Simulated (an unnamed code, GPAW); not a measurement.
# Optical response of IrS (model structure)

Aim: the dielectric function of IrS (model structure), and the optical constants that follow from it. The cell was made here by substitution or stacking, whether or not such a phase is known. It was built so: All Co replaced by Ir and O replaced by S in the P3m1 structure of CoO. The cell is first relaxed with the unnamed code.

Calculated with GPAW 26.7.0; DFT, PBE, plane-wave PAW (GPAW data sets), scalar-relativistic, RPA, optical limit.

### 1. The starting structure

It takes space group P6_3mc (No. 186, hexagonal). The conventional cell has a = 4.007 Å, b = 4.007 Å, c = 6.552 Å, α = 90.00°, β = 90.00°, γ = 120.00°. Ir has 4 S at 2.41 to 2.47 Å nearest. S has 4 Ir at 2.41 to 2.47 Å nearest. All Co replaced by Ir and O replaced by S in the P3m1 structure of CoO. Farther neighbours and most contacts between anions are not listed.

### 2. Relaxation

The structure was built or cut out here, so it is relaxed before any spectrum is computed.

This step: DFT, PBE, plane-wave PAW, default files, scalar-relativistic, relaxation (unnamed code).

The input, input.yaml:

```yaml
crystal:
  lattice:
    - [4.007049821, 0.0, 0.0]
    - [-2.0035249105, 3.4702069392, 0.0]
    - [0.0, 0.0, 6.55222686]
  atoms:
    - { symbol: Ir, position: [0.3333333333, 0.6666666667, 0.503418275] }
    - { symbol: Ir, position: [0.0, 0.0, 0.003418275] }
    - { symbol: S, position: [0.3333333333, 0.6666666667, 0.871582225] }
    - { symbol: S, position: [0.0, 0.0, 0.371582225] }
kpoints:
  mp_grid: { grid: [7, 7, 4] }
scf:
  occupations: { method: fermi_dirac, width: 0.05 }
hamiltonian:
  xc: pbe
output:
  forces: true
  stress: true
relax:
  f_tol: 0.02
  max_steps: 50
  cell: {}
```

The run is started by

```bash
dft run input.yaml --threads 1 --pin off --max-ram 4096MiB --backend cpu --events-out ev --progress --plain --runs-dir out
```

Numbers of over 12 decimals in the logs are rounded to 6 here.

What it wrote:

```text
Engine: dft, aarch64-unknown-linux-gnu
Pseudopotentials: kind: paw
Pseudopotential: Ir, paw, valence charge 17, recommended cutoff 420 eV (normal), Ir.paw
Pseudopotential: S, paw, valence charge 6, recommended cutoff 420 eV (normal), S.paw
Functional definition: PBE
  parameter kappa = 0.804
  parameter beta = 0.066725
  exchange = pbe_x(kappa = kappa, mu = beta*pi^2/3)
  correlation = pbe_c(beta = beta)
Crystal: 4 atoms, lattice volume = 91.111 Å³
Basis set: ecut = 420 eV, 1785 PW (Γ), exchange–correlation on 54×54×90 points (8 copies of the dense FFT grid, shifted against one another)
Bands: 28, of which v1, the nominal top of the filled ones, is band 23 counted from 1 (22 counted from 0)
Symmetry: 12 space group operations
Space group: P63mc (ITA 186), of the structure as read, at distance tolerance 4.5e-5 Å
k-points: 24 of 196 (time reversal used)
Non-local potential: Ir, projectors of the file, l = 0: 3, l = 1: 2, l = 2: 2, l = 3: 1
Non-local potential: S, projectors of the file, l = 0: 2, l = 1: 2, l = 2: 2
PAW form: soft (Blöchl's): semilocal exchange-correlation on the pseudo side does not see the compensation charge
PAW one-centre angular grid: Ir, 590 points (default); XC on 64 Gauss nodes
PAW one-centre angular grid: S, 110 points (default); XC on 64 Gauss nodes
Initial density: superposition of atomic densities (neutral atoms: chi_scale 0, normalization atom), corrected by the library's trained network
Initial wavefunctions: pseudopotential atomic-orbital guess
Functional: x = pbe(κ = 0.804, μ = 0.219515), c = pbe(β = 0.066725)
SCF iter   1: F=—  HF=-25672.897246 eV  |F-HF|=—  |Δ(HF+E_count)|=         —  Δρ=4.98e-3  dr2=2.92e-2  ethr=1.77e-3  ⟨swp⟩=5.4  Hψ=2709  notcnv=0
preconditioner: auto → LDOS  [metal: Δε(μ)=0.071 eV  Ē_g=6.629 eV  σ=0.050 eV  W_gap=0.34  n_scr=22 (ndim 8)  ℏωp=21.3 eV  f_vac=0.032  D(μ)=3.94/eV (n_scr^D=34)  β→1.0]
SCF iter   2: F=—  HF=-25672.895372 eV  |F-HF|=—  |Δ(HF+E_count)|=   1.87e-3  Δρ=1.68e-3  dr2=1.51e-3  ethr=6.34e-5  ⟨swp⟩=2.2  Hψ=1288  notcnv=0  defer=2
SCF iter   3: F=—  HF=-25672.895404 eV  |F-HF|=—  |Δ(HF+E_count)|=   3.22e-5  Δρ=5.78e-4  dr2=3.90e-4  ethr=3.29e-6  ⟨swp⟩=2.0  Hψ=1220  notcnv=0  defer=2
SCF iter   4: F=—  HF=-25672.895336 eV  |F-HF|=—  |Δ(HF+E_count)|=   6.84e-5  Δρ=2.15e-4  dr2=5.59e-5  ethr=8.48e-7  ⟨swp⟩=2.0  Hψ=954  notcnv=0  defer=2
SCF iter   5: F=—  HF=-25672.895313 eV  |F-HF|=—  |Δ(HF+E_count)|=   2.27e-5  Δρ=4.57e-5  dr2=2.38e-6  ethr=1.22e-7  ⟨swp⟩=2.8  Hψ=1131  notcnv=0  defer=2
SCF iter   6: F=-25672.895313 eV  HF=-25672.895313 eV  |F-HF|=1.03e-8  |Δ(HF+E_count)|=   2.69e-7  Δρ=9.24e-6  dr2=6.35e-8  ethr=2.17e-10  ⟨swp⟩=3.2  Hψ=2805  notcnv=0
SCF 1 converged in 6 iterations: F = -25672.895313 eV  dr2 = 6.35e-8
  greatest PAW one-centre occupation: 1.000 electrons in one spin orbital (limit 2), on the Ir atom at site 1 (counted from 0), in its partial waves of l = 0
relax step   1: F+E_penalty+E_count = -25672.89531312 eV  Δ(F+E_penalty+E_count) = +0.000e0 eV  max|allowed force component| = 5.982e-2 eV/Å  Δτ_max = 0.0000 Å  P = -18.526 GPa  Ω = 91.111 Å³  (6 SCF iters, dr2 threshold 1.00e-7 eV, accepted)
Crystal: 4 atoms, lattice volume = 79.571 Å³
Basis set: ecut = 420 eV, 1533 PW (Γ), exchange–correlation on 54×54×90 points (8 copies of the dense FFT grid, shifted against one another)
Initial density: handed on by an earlier stage of this run
Initial wavefunctions: those handed on with the density
iter 1 solved again at ethr=5.37e-5 eV; its pass at ethr=3.10e-3 eV (dr2=2.47e-2 eV) is discarded
SCF iter   1: F=—  HF=-25674.008883 eV  |F-HF|=—  |Δ(HF+E_count)|=         —  Δρ=7.09e-3  dr2=2.48e-2  ethr=5.37e-5  ⟨swp⟩=1.3  Hψ=3809  notcnv=0
preconditioner: auto → LDOS  [metal: Δε(μ)=0.121 eV  Ē_g=7.535 eV  σ=0.050 eV  W_gap=0.44  n_scr=22 (ndim 8)  ℏωp=22.8 eV  f_vac=0.011  D(μ)=4.28/eV (n_scr^D=36)  β→1.0]
SCF iter   2: F=—  HF=-25674.004446 eV  |F-HF|=—  |Δ(HF+E_count)|=   4.44e-3  Δρ=2.90e-3  dr2=5.07e-3  ethr=5.37e-5  ⟨swp⟩=2.8  Hψ=1318  notcnv=0
SCF iter   3: F=—  HF=-25674.003253 eV  |F-HF|=—  |Δ(HF+E_count)|=   1.19e-3  Δρ=8.77e-4  dr2=3.74e-4  ethr=1.10e-5  ⟨swp⟩=2.0  Hψ=1101  notcnv=0
SCF iter   4: F=—  HF=-25674.003123 eV  |F-HF|=—  |Δ(HF+E_count)|=   1.29e-4  Δρ=1.51e-4  dr2=1.96e-5  ethr=8.12e-7  ⟨swp⟩=2.7  Hψ=1232  notcnv=0
SCF iter   5: F=—  HF=-25674.003126 eV  |F-HF|=—  |Δ(HF+E_count)|=   3.01e-6  Δρ=6.21e-5  dr2=4.22e-6  ethr=4.27e-8  ⟨swp⟩=2.0  Hψ=993  notcnv=0
SCF iter   6: F=-25674.003126 eV  HF=-25674.003126 eV  |F-HF|=3.77e-8  |Δ(HF+E_count)|=   7.48e-7  Δρ=9.80e-6  dr2=8.87e-8  ethr=8.70e-10  ⟨swp⟩=3.0  Hψ=2560  notcnv=0
SCF 2 converged in 6 iterations: F = -25674.003126 eV  dr2 = 8.87e-8
relax step   2: F+E_penalty+E_count = -25674.00312556 eV  Δ(F+E_penalty+E_count) = -1.108e0 eV  max|allowed force component| = 1.098e-1 eV/Å  Δτ_max = 0.0005 Å  P = -9.988 GPa  Ω = 79.571 Å³  energy of the carried Pulay correction = +1.933e-3 eV  (6 SCF iters, dr2 threshold 4.00e-7 eV, accepted)
Crystal: 4 atoms, lattice volume = 71.358 Å³
Basis set: ecut = 420 eV, 1377 PW (Γ), exchange–correlation on 54×54×90 points (8 copies of the dense FFT grid, shifted against one another)
iter 1 solved again at ethr=8.18e-5 eV; its pass at ethr=3.10e-3 eV (dr2=3.76e-2 eV) is discarded
SCF iter   1: F=—  HF=-25674.341754 eV  |F-HF|=—  |Δ(HF+E_count)|=         —  Δρ=9.23e-3  dr2=3.75e-2  ethr=8.18e-5  ⟨swp⟩=1.2  Hψ=3808  notcnv=0
preconditioner: auto → Kerker (q_TF=auto, 2.536 Å⁻¹)  [metal: Δε(μ)=0.041 eV  Ē_g=8.279 eV  σ=0.050 eV  W_gap=0.20  n_scr=22 (ndim 8)  ℏωp=24.1 eV  f_vac=0.002  D(μ)=2.79/eV (n_scr^D=22)]
SCF iter   2: F=—  HF=-25674.335681 eV  |F-HF|=—  |Δ(HF+E_count)|=   6.07e-3  Δρ=5.16e-3  dr2=1.35e-2  ethr=8.16e-5  ⟨swp⟩=1.0  Hψ=672  notcnv=0
SCF iter   3: F=—  HF=-25674.332580 eV  |F-HF|=—  |Δ(HF+E_count)|=   3.10e-3  Δρ=7.71e-4  dr2=7.08e-4  ethr=2.94e-5  ⟨swp⟩=2.5  Hψ=1005  notcnv=0
SCF iter   4: F=—  HF=-25674.332646 eV  |F-HF|=—  |Δ(HF+E_count)|=   6.54e-5  Δρ=2.85e-4  dr2=7.64e-5  ethr=1.54e-6  ⟨swp⟩=2.4  Hψ=1020  notcnv=0
SCF iter   5: F=—  HF=-25674.332693 eV  |F-HF|=—  |Δ(HF+E_count)|=   4.77e-5  Δρ=6.65e-5  dr2=3.39e-6  ethr=1.66e-7  ⟨swp⟩=2.0  Hψ=1003  notcnv=0
SCF iter   6: F=-25674.332700 eV  HF=-25674.332700 eV  |F-HF|=2.90e-7  |Δ(HF+E_count)|=   6.75e-6  Δρ=1.47e-5  dr2=1.37e-7  ethr=8.70e-10  ⟨swp⟩=4.9  Hψ=2402  notcnv=0
SCF 3 converged in 6 iterations: F = -25674.332700 eV  dr2 = 1.37e-7
relax step   3: F+E_penalty+E_count = -25674.33270032 eV  Δ(F+E_penalty+E_count) = -3.296e-1 eV  max|allowed force component| = 1.767e-1 eV/Å  Δτ_max = 0.0131 Å  P = +3.367 GPa  Ω = 71.358 Å³  energy of the carried Pulay correction = +3.477e-3 eV  (6 SCF iters, dr2 threshold 4.00e-7 eV, accepted)
[...]
relax step   4: F+E_penalty+E_count = -25674.38699450 eV  Δ(F+E_penalty+E_count) = -5.429e-2 eV  max|allowed force component| = 3.837e-1 eV/Å  Δτ_max = 0.0340 Å  P = +0.642 GPa  Ω = 71.930 Å³  energy of the carried Pulay correction = +3.364e-3 eV  (6 SCF iters, dr2 threshold 4.00e-7 eV, accepted)
[...]
relax step   5: F+E_penalty+E_count = -25674.40028056 eV  Δ(F+E_penalty+E_count) = -1.329e-2 eV  max|allowed force component| = 1.591e-1 eV/Å  Δτ_max = 0.0093 Å  P = +0.244 GPa  Ω = 72.249 Å³  energy of the carried Pulay correction = +3.302e-3 eV  (6 SCF iters, dr2 threshold 4.00e-7 eV, accepted)
[...]
relax step   6: F+E_penalty+E_count = -25674.40346516 eV  Δ(F+E_penalty+E_count) = -3.185e-3 eV  max|allowed force component| = 3.256e-2 eV/Å  Δτ_max = 0.0052 Å  P = +0.024 GPa  Ω = 72.455 Å³  energy of the carried Pulay correction = +3.262e-3 eV  (6 SCF iters, dr2 threshold 4.00e-7 eV, accepted)
[...]
relax step   7: F+E_penalty+E_count = -25674.40401440 eV  Δ(F+E_penalty+E_count) = -5.492e-4 eV  max|allowed force component| = 1.435e-3 eV/Å  Δτ_max = 0.0002 Å  P = +0.018 GPa  Ω = 72.448 Å³  energy of the carried Pulay correction = +3.263e-3 eV  (6 SCF iters, dr2 threshold 4.00e-7 eV, accepted)
Basis set: ecut = 420 eV, 1385 PW (Γ), exchange–correlation on 48×48×90 points (8 copies of the dense FFT grid, shifted against one another)
Initial wavefunctions: pseudopotential atomic-orbital guess (no wavefunctions were taken with the density)
iter 1 solved again at ethr=2.38e-7 eV; its pass at ethr=3.10e-3 eV (dr2=1.10e-4 eV) is discarded
SCF iter   1: F=—  HF=-25674.399617 eV  |F-HF|=—  |Δ(HF+E_count)|=         —  Δρ=5.08e-4  dr2=2.59e-5  ethr=2.38e-7  ⟨swp⟩=3.0  Hψ=4533  notcnv=0
preconditioner: auto → Resta (q_TF=auto, 2.529 Å⁻¹)  ε∞=9.7  [insulator: Δε(μ)=0.134 eV  Ē_g=8.118 eV  σ=0.050 eV  W_gap=0.54  n_scr=22 (ndim 8)  ℏωp=23.9 eV  f_vac=0.003  D(μ)=1.62/eV (n_scr^D=4)  ε∞_Penn≈9.7]
SCF iter   2: F=—  HF=-25674.399618 eV  |F-HF|=—  |Δ(HF+E_count)|=   1.26e-6  Δρ=2.60e-4  dr2=6.33e-6  ethr=5.63e-8  ⟨swp⟩=1.2  Hψ=784  notcnv=0
SCF iter   3: F=—  HF=-25674.399622 eV  |F-HF|=—  |Δ(HF+E_count)|=   4.11e-6  Δρ=1.30e-5  dr2=2.34e-8  ethr=1.38e-8  ⟨swp⟩=2.4  Hψ=1195  notcnv=0
SCF iter   4: F=—  HF=-25674.399625 eV  |F-HF|=—  |Δ(HF+E_count)|=   2.47e-6  Δρ=2.01e-6  dr2=1.38e-9  ethr=5.09e-11  ⟨swp⟩=2.7  Hψ=1203  notcnv=0
iter 5 did not close the SCF: its close was put off for the readings that it lacked (scf_convergence_deferred on its scf_iter line)
SCF iter   5: F=-25674.399625 eV  HF=-25674.399625 eV  |F-HF|=1.09e-11  |Δ(HF+E_count)|=  4.00e-10  Δρ=1.84e-7  dr2=2.84e-11  ethr=3.01e-12  ⟨swp⟩=2.5  Hψ=1023  notcnv=0
SCF iter   6: F=-25674.399625 eV  HF=-25674.399625 eV  |F-HF|=1.82e-11  |Δ(HF+E_count)|=  1.82e-11  Δρ=4.56e-8  dr2=1.37e-12  ethr=1.00e-12  ⟨swp⟩=3.0  Hψ=2235  notcnv=0
SCF 8 converged in 6 iterations: F = -25674.399625 eV  dr2 = 1.37e-12
relax step   8: F+E_penalty+E_count = -25674.39962474 eV  Δ(F+E_penalty+E_count) = +4.390e-3 eV  max|allowed force component| = 2.275e-3 eV/Å  Δτ_max = 0.0000 Å  P = +0.023 GPa  Ω = 72.448 Å³  stress off target by 2.89e-2 GPa  SCF on the basis re-selected at this cell (its energy is not comparable with the rows above)  (6 SCF iters)
basis re-selected at this cell: Δ(F+E_penalty+E_count) = +4.390e-3 eV, ΔP = +0.005 GPa vs the last step (what re-selecting the basis moved, of the pressure what is left beyond the Pulay correction that the steps carried, after the strain that the cell walked since its last selection, with what the two solves' SCF thresholds leave and, on support functions, any second-order correction that the steps lacked; it is no measure of the basis error at this ecutwfc). The dense FFT grid was sized anew with the basis: this SCF ran on 24×24×45 points, the steps before it on 27×27×45, so part of this shift can come from that change (see relax.cell in the input reference). [rest of the remark cut]
SCF converged after 6 iterations
Free energy (F): -25674.399625 eV
Harris-Foulkes:  -25674.399625 eV  (|F-HF|=1.82e-11)
Internal energy: -25674.384800 eV  (E = F + TS)
E sigma→0 (E₀):  -25674.392212 eV
Entropy (-TS):   -0.014825 eV (-3.706 meV/atom)
Fermi energy:    13.668709 eV
--- Per-component energies (eV) ---
  E_band       = -499.091036
  E_kinetic    = 1466.908568
  E_local      = -3951.571026  (includes V_loc(G=0)·N_el)
  E_nonlocal   = 203.917309
  E_hartree    = 1516.113696
  E_xc         = -729.279655
  E_vxc        = -774.043053  (∫ρ·V_xc dr)
  E_paw        = -19649.358577  (= ΣΔE_a)
  E_vpaw       = -476.530314  (= ΣTr[D̂ρ^β])
  E_aug_tail   = 0.000118  (compensation charges beyond the density's cutoff)
  E_ewald      = -4531.115232
  E_smearing   = -0.014825  (= −TS)
  E_closure    = -0.000000  (closes the sum)
  Σ components = -25674.399625   (vs F -25674.399625, Δ=0.00e0)
--- Forces (eV/Å), atoms counted from 1 ---
  atom   1  Ir    -0.00000000     0.00000000     0.00227493
  atom   2  Ir     0.00000000    -0.00000000     0.00227493
  atom   3  S     -0.00000000     0.00000000    -0.00227583
  atom   4  S      0.00000000     0.00000000    -0.00227583
  max |Σ_I F_I| component: 1.80e-6 eV/Å
--- Stress (GPa, compression-positive) ---
        0.028879       0.000000      -0.000000
        0.000000       0.028879       0.000000
       -0.000000       0.000000       0.010580
  P = ⅓ Tr σ = 0.0228 GPa (0.228 kbar)
--- Relaxed structure (7 steps of the walk, 7 accepted, 1 SCFs on fresh bases) ---
  F+E_penalty+E_count = -25674.39962474 eV   max|allowed force component| = 2.275e-3 eV/Å   (the final SCF, on the basis selected at the relaxed cell)
  cell:  # Å, volume = 72.4482 Å³
    - [3.552979, 8.401990297644164e-18, 7.556805389706806e-18]
    - [-1.776490, 3.076970, -3.778402694853396e-18]
    - [1.235669768587663e-17, 0, 6.626916]
  atoms:
    - { symbol: Ir, position: [0.333333, 0.666667, 0.508506] }
    - { symbol: Ir, position: [9.0979212680497e-18, -5.0885221963063406e-17, 0.00850596] }
    - { symbol: S, position: [0.333333, 0.666667, 0.866495] }
    - { symbol: S, position: [9.405795811190346e-18, -5.0885221963063406e-17, 0.366495] }
```

Run time: 30 s. Hardware: 1 thread of Arm Neoverse V2, shared host; peak memory 0.33 GiB.

Step by step:

```csv
step,energy less that of the first step (eV),largest force component (eV/Å),pressure (GPa),volume (Å³)
1,0.0000,0.0598,-18.53,91.11
2,-1.1078,0.1098,-9.99,79.57
3,-1.4374,0.1767,3.37,71.36
4,-1.4917,0.3837,0.64,71.93
5,-1.5050,0.1591,0.24,72.25
6,-1.5082,0.0326,0.02,72.45
7,-1.5087,0.0014,0.02,72.45
8*,-1.5043,0.0023,0.02,72.45
```

Relaxation steps marked * repeat the geometry before them on a plane-wave basis chosen anew for their cell, so energy and pressure can jump there.

Forces are held to the 12 operations that the run works with; a distortion that breaks them can't arise in this run.

| cell as run | before | after | change |
| --- | --- | --- | --- |
| a (Å) | 4.007 | 3.553 | -11.3 % |
| b (Å) | 4.007 | 3.553 | -11.3 % |
| c (Å) | 6.552 | 6.627 | +1.1 % |
| volume (Å³/atom) | 22.78 | 18.11 | -20.5 % |

The atoms that moved most (Å, as changes of fractional coordinates times the final cell):

```
atom     dx     dy      dz  length
  S3  0.000  0.000  -0.034   0.034
 Ir1  0.000  0.000   0.034   0.034
 Ir2  0.000  0.000   0.034   0.034
  S4  0.000  0.000  -0.034   0.034
```

Final coordinates:

```xyz
4
Lattice="3.5530 0.0000 0.0000 -1.7765 3.0770 0.0000 0.0000 0.0000 6.6269" Properties=species:S:1:pos:R:3 pbc="T T T"
Ir    0.0000    2.0513    3.3698
Ir    0.0000    0.0000    0.0564
S     0.0000    2.0513    5.7422
S     0.0000    0.0000    2.4287
```

The relaxation ends with a largest force component of 0.0023 eV/Å and a pressure of 0.02 GPa.

(Continued in part 2 of 3.)

[Machine, clock and banner lines and Python warnings are left out of the logs.]

[Logs are printed without paths, hosts, clocks, repeated set-up lines and the standing remarks that a program may print on its own settings, such as how far it seeks lower states.]

[Hosts, paths, dates, database ids (printed as entryN), source tags and the programs' standing remarks are cut or masked in the printed files.]
